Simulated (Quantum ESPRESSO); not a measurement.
# Complex bands of RbSrBr3 (cubic perovskite type) under compression and tension, part 2 of 4

How does squeezing or stretching RbSrBr3 (cubic perovskite type) change its quality as a tunnel barrier?

Quantum ESPRESSO 7.5; plane-wave DFT, PBE, GBRV ultrasoft pseudopotentials.

So far: The starting structure; Ground state, a = 5.641 Å.

The structure was built from a prototype and need not be the compound's stable phase.

## Step 3: Complex bands with pwcond.x, a = 5.641 Å

Level of this step: complex band structure by pwcond; plane-wave DFT, PBE, GBRV ultrasoft pseudopotentials (Quantum ESPRESSO).

ikind = 0 solves one period of the crystal for all kz, real and complex, at each energy and k across. ewind and epsproj trim the two-dimensional plane-wave basis; nz1 sets the subslabs.

The input, a0.cbs.in:

```
&inputcond
  outdir = './out'
  prefixl = 'a0.scf'
  band_file = 'a0.cbs'
  ikind = 0
  ewind = 4.0
  epsproj = 1e-05
  nz1 = 7
  energy0 = 5.98
  denergy = -0.23
/
3
  0.00000000 0.00000000 1.00000000
  0.50000000 0.00000000 1.00000000
  0.50000000 0.50000000 1.00000000
31
```

The run is started by

```console
OMP_NUM_THREADS=1 mpirun -n 4 pwcond.x -in a0.cbs.in > a0.cbs.out
```

The program printed:

```text
[banner, memory and clock lines left out]
Program PWCOND v.7.5 starts

          URL

     ./out/a0.scf.save/

     IMPORTANT: XC functional enforced from input :
     Exchange-correlation= PBE
                           (   1   4   3   4   0   0   0)
     Any further DFT definition will be discarded
     Please, verify this is what you really want

     negative rho (up, down):  1.347E-01 0.000E+00
     Reading collected, re-writing distributed wavefunctions

===== INPUT FILE containing the left lead =====

     GEOMETRY:

     lattice parameter (alat)  =      10.6599  a.u.
     the volume                =    1211.3368 (a.u.)^3
     the cross section         =     113.6344 (a.u.)^2
     l of the unit cell        =       1.0000 (alat)
     number of atoms/cell      =            5
     number of atomic types    =            3

     crystal axes: (cart. coord. in units of alat)
               a(1) = (  1.0000  0.0000  0.0000 )
               a(2) = (  0.0000  1.0000  0.0000 )
               a(3) = (  0.0000  0.0000  1.0000 )

   Cartesian axes

     site n.     atom                  positions (alat units)
          1        Rb     tau(  1)=(  0.0000  0.0000  1.0000  )
          2        Br     tau(  2)=(  0.5000  0.5000  1.0000  )
          3        Sr     tau(  3)=(  0.5000  0.5000  0.5000  )
          4        Br     tau(  4)=(  0.5000  0.0000  0.5000  )
          5        Br     tau(  5)=(  0.0000  0.5000  0.5000  )

     nr1s                      =           45
     nr2s                      =           45
     nr3s                      =           45
     nr1sx                     =           45
     nr2sx                     =           45
     nr3sx                     =           45
     nr1                       =           48
     nr2                       =           48
     nr3                       =           48
     nr1x                      =           48
     nr2x                      =           48
     nr3x                      =           48

 _______________________________
  Radii of nonlocal spheres:

     type       ibeta     ang. mom.          radius (alat units)
       Rb         1         0                    0.2079
       Rb         2         0                    0.2079
       Rb         3         1                    0.2079
       Rb         4         1                    0.2079
       Rb         5         2                    0.2079
       Rb         6         2                    0.2079
       Br         1         0                    0.1887
       Br         2         0                    0.1887
       Br         3         1                    0.1887
       Br         4         1                    0.1887
       Br         5         2                    0.1887
       Br         6         2                    0.1887
       Sr         1         0                    0.1597
       Sr         2         0                    0.1597
       Sr         3         1                    0.1597
       Sr         4         1                    0.1597
       Sr         5         2                    0.1597
       Sr         6         2                    0.1597
----- General information -----

----- Complex band structure calculation -----

     nrx                       =           45
     nry                       =           45
     nz1                       =            7

     energy0               =         6.0E+00
     denergy               =        -2.3E-01
     nenergy               =         31
     ecut2d                =         4.0E+01
     ewind                 =         4.0E+00
     epsproj               =         1.0E-05

     number of k_|| points=    3
                       cryst. coord.
        k(    1) = (   0.0000000   0.0000000), wk =   0.3333333
        k(    2) = (   0.5000000   0.0000000), wk =   0.3333333
        k(    3) = (   0.5000000   0.5000000), wk =   0.3333333
----- Information about left lead -----

     nocros                   =           36
     noins                    =           54
     norb                     =          126
     norbf                    =          126
     nrz                      =           45

      iorb      type   ibeta   ang. mom.   m       position (alat)
        1        1       1        0        1   taunew(   1)=(  0.0000  0.0000  0.0000)
        2        1       2        0        1   taunew(   2)=(  0.0000  0.0000  0.0000)
        3        1       3        1        1   taunew(   3)=(  0.0000  0.0000  0.0000)
        4        1       3        1        2   taunew(   4)=(  0.0000  0.0000  0.0000)
        5        1       3        1        3   taunew(   5)=(  0.0000  0.0000  0.0000)
        6        1       4        1        1   taunew(   6)=(  0.0000  0.0000  0.0000)
        7        1       4        1        2   taunew(   7)=(  0.0000  0.0000  0.0000)
        8        1       4        1        3   taunew(   8)=(  0.0000  0.0000  0.0000)
        9        1       5        2        1   taunew(   9)=(  0.0000  0.0000  0.0000)
       10        1       5        2        2   taunew(  10)=(  0.0000  0.0000  0.0000)
       11        1       5        2        3   taunew(  11)=(  0.0000  0.0000  0.0000)
       12        1       5        2        4   taunew(  12)=(  0.0000  0.0000  0.0000)
       13        1       5        2        5   taunew(  13)=(  0.0000  0.0000  0.0000)
       14        1       6        2        1   taunew(  14)=(  0.0000  0.0000  0.0000)
       15        1       6        2        2   taunew(  15)=(  0.0000  0.0000  0.0000)
       16        1       6        2        3   taunew(  16)=(  0.0000  0.0000  0.0000)
       17        1       6        2        4   taunew(  17)=(  0.0000  0.0000  0.0000)
       18        1       6        2        5   taunew(  18)=(  0.0000  0.0000  0.0000)
       19        2       1        0        1   taunew(  19)=(  0.5000  0.5000  0.0000)
       20        2       2        0        1   taunew(  20)=(  0.5000  0.5000  0.0000)
       21        2       3        1        1   taunew(  21)=(  0.5000  0.5000  0.0000)
       22        2       3        1        2   taunew(  22)=(  0.5000  0.5000  0.0000)
       23        2       3        1        3   taunew(  23)=(  0.5000  0.5000  0.0000)
       24        2       4        1        1   taunew(  24)=(  0.5000  0.5000  0.0000)
       25        2       4        1        2   taunew(  25)=(  0.5000  0.5000  0.0000)
       26        2       4        1        3   taunew(  26)=(  0.5000  0.5000  0.0000)
       27        2       5        2        1   taunew(  27)=(  0.5000  0.5000  0.0000)
       28        2       5        2        2   taunew(  28)=(  0.5000  0.5000  0.0000)
       29        2       5        2        3   taunew(  29)=(  0.5000  0.5000  0.0000)
[...]
57        2       3        1        1   taunew(  57)=(  0.5000  0.0000  0.5000)
       58        2       3        1        2   taunew(  58)=(  0.5000  0.0000  0.5000)
       59        2       3        1        3   taunew(  59)=(  0.5000  0.0000  0.5000)
       60        2       4        1        1   taunew(  60)=(  0.5000  0.0000  0.5000)
       61        2       4        1        2   taunew(  61)=(  0.5000  0.0000  0.5000)
       62        2       4        1        3   taunew(  62)=(  0.5000  0.0000  0.5000)
       63        2       5        2        1   taunew(  63)=(  0.5000  0.0000  0.5000)
       64        2       5        2        2   taunew(  64)=(  0.5000  0.0000  0.5000)
       65        2       5        2        3   taunew(  65)=(  0.5000  0.0000  0.5000)
       66        2       5        2        4   taunew(  66)=(  0.5000  0.0000  0.5000)
       67        2       5        2        5   taunew(  67)=(  0.5000  0.0000  0.5000)
       68        2       6        2        1   taunew(  68)=(  0.5000  0.0000  0.5000)
       69        2       6        2        2   taunew(  69)=(  0.5000  0.0000  0.5000)
       70        2       6        2        3   taunew(  70)=(  0.5000  0.0000  0.5000)
       71        2       6        2        4   taunew(  71)=(  0.5000  0.0000  0.5000)
       72        2       6        2        5   taunew(  72)=(  0.5000  0.0000  0.5000)
       73        2       1        0        1   taunew(  73)=(  0.0000  0.5000  0.5000)
       74        2       2        0        1   taunew(  74)=(  0.0000  0.5000  0.5000)
       75        2       3        1        1   taunew(  75)=(  0.0000  0.5000  0.5000)
       76        2       3        1        2   taunew(  76)=(  0.0000  0.5000  0.5000)
       77        2       3        1        3   taunew(  77)=(  0.0000  0.5000  0.5000)
       78        2       4        1        1   taunew(  78)=(  0.0000  0.5000  0.5000)
       79        2       4        1        2   taunew(  79)=(  0.0000  0.5000  0.5000)
       80        2       4        1        3   taunew(  80)=(  0.0000  0.5000  0.5000)
       81        2       5        2        1   taunew(  81)=(  0.0000  0.5000  0.5000)
       82        2       5        2        2   taunew(  82)=(  0.0000  0.5000  0.5000)
       83        2       5        2        3   taunew(  83)=(  0.0000  0.5000  0.5000)
       84        2       5        2        4   taunew(  84)=(  0.0000  0.5000  0.5000)
       85        2       5        2        5   taunew(  85)=(  0.0000  0.5000  0.5000)
       86        2       6        2        1   taunew(  86)=(  0.0000  0.5000  0.5000)
       87        2       6        2        2   taunew(  87)=(  0.0000  0.5000  0.5000)
       88        2       6        2        3   taunew(  88)=(  0.0000  0.5000  0.5000)
       89        2       6        2        4   taunew(  89)=(  0.0000  0.5000  0.5000)
       90        2       6        2        5   taunew(  90)=(  0.0000  0.5000  0.5000)
       91        1       1        0        1   taunew(  91)=(  0.0000  0.0000  1.0000)
       92        1       2        0        1   taunew(  92)=(  0.0000  0.0000  1.0000)
       93        1       3        1        1   taunew(  93)=(  0.0000  0.0000  1.0000)
       94        1       3        1        2   taunew(  94)=(  0.0000  0.0000  1.0000)
       95        1       3        1        3   taunew(  95)=(  0.0000  0.0000  1.0000)
       96        1       4        1        1   taunew(  96)=(  0.0000  0.0000  1.0000)
       97        1       4        1        2   taunew(  97)=(  0.0000  0.0000  1.0000)
       98        1       4        1        3   taunew(  98)=(  0.0000  0.0000  1.0000)
       99        1       5        2        1   taunew(  99)=(  0.0000  0.0000  1.0000)
      100        1       5        2        2   taunew( 100)=(  0.0000  0.0000  1.0000)
      101        1       5        2        3   taunew( 101)=(  0.0000  0.0000  1.0000)
      102        1       5        2        4   taunew( 102)=(  0.0000  0.0000  1.0000)
      103        1       5        2        5   taunew( 103)=(  0.0000  0.0000  1.0000)
      104        1       6        2        1   taunew( 104)=(  0.0000  0.0000  1.0000)
      105        1       6        2        2   taunew( 105)=(  0.0000  0.0000  1.0000)
      106        1       6        2        3   taunew( 106)=(  0.0000  0.0000  1.0000)
      107        1       6        2        4   taunew( 107)=(  0.0000  0.0000  1.0000)
      108        1       6        2        5   taunew( 108)=(  0.0000  0.0000  1.0000)
      109        2       1        0        1   taunew( 109)=(  0.5000  0.5000  1.0000)
      110        2       2        0        1   taunew( 110)=(  0.5000  0.5000  1.0000)
      111        2       3        1        1   taunew( 111)=(  0.5000  0.5000  1.0000)
      112        2       3        1        2   taunew( 112)=(  0.5000  0.5000  1.0000)
      113        2       3        1        3   taunew( 113)=(  0.5000  0.5000  1.0000)
      114        2       4        1        1   taunew( 114)=(  0.5000  0.5000  1.0000)
      115        2       4        1        2   taunew( 115)=(  0.5000  0.5000  1.0000)
      116        2       4        1        3   taunew( 116)=(  0.5000  0.5000  1.0000)
      117        2       5        2        1   taunew( 117)=(  0.5000  0.5000  1.0000)
      118        2       5        2        2   taunew( 118)=(  0.5000  0.5000  1.0000)
      119        2       5        2        3   taunew( 119)=(  0.5000  0.5000  1.0000)
      120        2       5        2        4   taunew( 120)=(  0.5000  0.5000  1.0000)
      121        2       5        2        5   taunew( 121)=(  0.5000  0.5000  1.0000)
      122        2       6        2        1   taunew( 122)=(  0.5000  0.5000  1.0000)
      123        2       6        2        2   taunew( 123)=(  0.5000  0.5000  1.0000)
      124        2       6        2        3   taunew( 124)=(  0.5000  0.5000  1.0000)
      125        2       6        2        4   taunew( 125)=(  0.5000  0.5000  1.0000)
      126        2       6        2        5   taunew( 126)=(  0.5000  0.5000  1.0000)
 ngper, shell number =          357          49
 ngper, n2d =          357         243
---  E-Ef =    5.9800000  k =    0.0000000   0.0000000
---  ie =          1  ik =          1
 Nchannels of the left tip =            3
 Right moving states:
   k1(2pi/a)   k2(2pi/a)   E-Ef (eV)
   0.2909022  -0.0000000   5.9800000
   0.2909022  -0.0000000   5.9800000
   0.4701116  -0.0000000   5.9800000
 Left moving states:
   k1(2pi/a)   k2(2pi/a)   E-Ef (eV)
  -0.2909022   0.0000000   5.9800000
  -0.2909022   0.0000000   5.9800000
  -0.4701116  -0.0000000   5.9800000

---  E-Ef =    5.7500000  k =    0.0000000   0.0000000
---  ie =          2  ik =          1
 Nchannels of the left tip =            3
 Right moving states:
   k1(2pi/a)   k2(2pi/a)   E-Ef (eV)
   0.2440970  -0.0000000   5.7500000
   0.2440970  -0.0000000   5.7500000
   0.4236449  -0.0000000   5.7500000
 Left moving states:
   k1(2pi/a)   k2(2pi/a)   E-Ef (eV)
  -0.2440970   0.0000000   5.7500000
  -0.2440970   0.0000000   5.7500000
  -0.4236449  -0.0000000   5.7500000
[... further energies and points left out ...]
---  E-Ef =   -0.6900000  k =    0.5000000   0.5000000
---  ie =         30  ik =          3
 Nchannels of the left tip =            2
 Right moving states:
   k1(2pi/a)   k2(2pi/a)   E-Ef (eV)
   0.0944722  -0.0000000  -0.6900000
   0.0944722  -0.0000000  -0.6900000
 Left moving states:
   k1(2pi/a)   k2(2pi/a)   E-Ef (eV)
  -0.0944722  -0.0000000  -0.6900000
  -0.0944722  -0.0000000  -0.6900000

---  E-Ef =   -0.9200000  k =    0.5000000   0.5000000
---  ie =         31  ik =          3
 Nchannels of the left tip =            1
 Right moving states:
   k1(2pi/a)   k2(2pi/a)   E-Ef (eV)
  -0.1241063   0.0000000  -0.9200000
 Left moving states:
   k1(2pi/a)   k2(2pi/a)   E-Ef (eV)
   0.1241063   0.0000000  -0.9200000

Note: The following floating-point exceptions are signalling: IEEE_UNDERFLOW_FLAG
Note: The following floating-point exceptions are signalling: IEEE_UNDERFLOW_FLAG
Note: The following floating-point exceptions are signalling: IEEE_UNDERFLOW_FLAG
Note: The following floating-point exceptions are signalling: IEEE_UNDERFLOW_FLAG
```

Elapsed: 8.5 min, on 4 MPI ranks of Arm Neoverse V1, shared host; peak memory 0.46 GiB; 34 min of CPU time.

Read from the output:

| Quantity | Value |
| --- | --- |
| peak of the smallest κ at the zone centre | 0.286 Å⁻¹ |
| energy of the peak at the zone centre | 2.3 eV |
| peak of the smallest κ at (1/2, 0) | 0.326 Å⁻¹ |
| peak of the smallest κ at (1/2, 1/2) | 0.35 Å⁻¹ |

K across = (0, 0) in the cell's reciprocal vectors; values within 0.0025 1/Å of each other count once, columns are sorted by size at each energy, a dash where no further value was kept. Table of Im kz of the slowest decaying states by energy, zero at the highest filled level of the SCF mesh:

| energy (eV) | decay 1 (Å⁻¹) | decay 2 (Å⁻¹) | decay 3 (Å⁻¹) |
| --- | --- | --- | --- |
| -0.92 | 0.306 | 0.359 | 0.911 |
| -0.69 | 0.407 | 0.738 | 0.968 |
| -0.23 | 0.399 | 0.461 | 0.566 |
| 0.00 | 0.12 | 0.27 | 0.456 |
| 0.46 | 0.203 | 0.385 | 0.492 |
| 0.69 | 0.227 | 0.411 | 0.494 |
| 1.15 | 0.258 | 0.439 | 0.491 |
| 1.38 | 0.269 | 0.446 | 0.486 |
| 1.61 | 0.277 | 0.448 | 0.479 |
| 2.07 | 0.285 | 0.444 | 0.46 |
| 2.30 | 0.286 | 0.438 | 0.447 |
| 2.76 | 0.279 | 0.419 | 0.528 |
| 2.99 | 0.27 | 0.404 | 0.517 |
| 3.45 | 0.235 | 0.373 | 0.492 |
| 3.68 | 0.203 | 0.352 | 0.361 |
| 3.91 | 0.154 | 0.328 | 0.349 |
| 4.37 | 0.266 | 0.328 | 0.419 |
| 4.60 | 0.224 | 0.318 | 0.395 |
| 5.06 | 0.075 | 0.173 | 0.297 |
| 5.29 | 0.285 | 0.3 | 0.382 |
| 5.75 | 0.199 | 0.238 | 0.279 |
| 5.98 | 0.109 | 0.137 | 0.254 |

K across = (1/2, 0) in the cell's reciprocal vectors; values within 0.0025 1/Å of each other count once, columns are sorted by size at each energy, a dash where no further value was kept. Table of Im kz of the slowest decaying states by energy, zero at the highest filled level of the SCF mesh:

| energy (eV) | decay 1 (Å⁻¹) | decay 2 (Å⁻¹) | decay 3 (Å⁻¹) |
| --- | --- | --- | --- |
| -0.92 | 0.072 | 0.093 | 0.118 |
| -0.69 | 0.432 | 0.531 | 0.575 |
| -0.23 | 0.095 | 0.16 | 0.601 |
| 0.00 | 0.067 | 0.171 | 0.286 |
| 0.46 | 0.24 | 0.371 | 0.392 |
| 0.69 | 0.262 | 0.419 | 0.469 |
| 1.15 | 0.291 | 0.451 | 0.607 |
| 1.38 | 0.301 | 0.459 | 0.611 |
| 1.61 | 0.309 | 0.463 | 0.612 |
| 2.07 | 0.32 | 0.462 | 0.607 |
| 2.30 | 0.324 | 0.457 | 0.603 |
| 2.76 | 0.326 | 0.441 | 0.588 |
| 2.99 | 0.326 | 0.43 | 0.578 |
| 3.45 | 0.323 | 0.401 | 0.555 |
| 3.68 | 0.319 | 0.383 | 0.541 |
| 3.91 | 0.315 | 0.362 | 0.525 |
| 4.37 | 0.302 | 0.309 | 0.489 |
| 4.60 | 0.276 | 0.294 | 0.468 |
| 5.06 | 0.181 | 0.271 | 0.417 |
| 5.29 | 0.096 | 0.255 | 0.387 |
| 5.75 | 0.201 | 0.307 | 0.35 |
| 5.98 | 0.146 | 0.191 | 0.293 |

K across = (1/2, 1/2) in the cell's reciprocal vectors; values within 0.0025 1/Å of each other count once, columns are sorted by size at each energy, a dash where no further value was kept. The Im kz of the slowest decaying states by energy, zero at the highest filled level of the SCF mesh:

| energy (eV) | decay 1 (Å⁻¹) | decay 2 (Å⁻¹) | decay 3 (Å⁻¹) |
| --- | --- | --- | --- |
| -0.92 | 0.017 | 0.537 | 0.883 |
| -0.69 | 0.084 | 0.564 | 0.896 |
| -0.23 | 0.211 | 0.598 | 0.747 |
| 0.00 | 0.017 | 0.066 | 0.243 |
| 0.46 | 0.285 | 0.322 | 0.619 |
| 0.69 | 0.3 | 0.388 | 0.621 |
| 1.15 | 0.322 | 0.489 | 0.617 |
| 1.38 | 0.33 | 0.532 | 0.613 |
| 1.61 | 0.337 | 0.575 | 0.607 |
| 2.07 | 0.346 | 0.59 | 0.689 |
| 2.30 | 0.348 | 0.579 | 0.756 |
| 2.76 | 0.35 | 0.551 | 0.722 |
| 2.99 | 0.35 | 0.535 | 0.709 |
| 3.45 | 0.347 | 0.497 | 0.683 |
| 3.68 | 0.344 | 0.474 | 0.669 |
| 3.91 | 0.34 | 0.449 | 0.654 |
| 4.37 | 0.329 | 0.389 | 0.622 |
| 4.60 | 0.323 | 0.352 | 0.593 |
| 5.06 | 0.257 | 0.307 | 0.525 |
| 5.29 | 0.186 | 0.298 | 0.485 |
| 5.75 | 0.275 | 0.391 | 0.495 |
| 5.98 | 0.261 | 0.33 | 0.445 |

(Part 2 of 4 ends here.)

[Logs are printed without paths, hosts, clocks, repeated set-up lines and the standing remarks that a program may print on its own settings, such as how far it seeks lower states.]

[Hosts, paths, dates, database ids (printed as entryN), source tags and the programs' standing remarks are cut or masked in the printed files.]

[Maps of the electrostatic potential energy from the unnamed code leave out the sawtooth potential of an applied field or a dipole correction, so their vacuum need not be flat; planar profiles and work functions include it.]
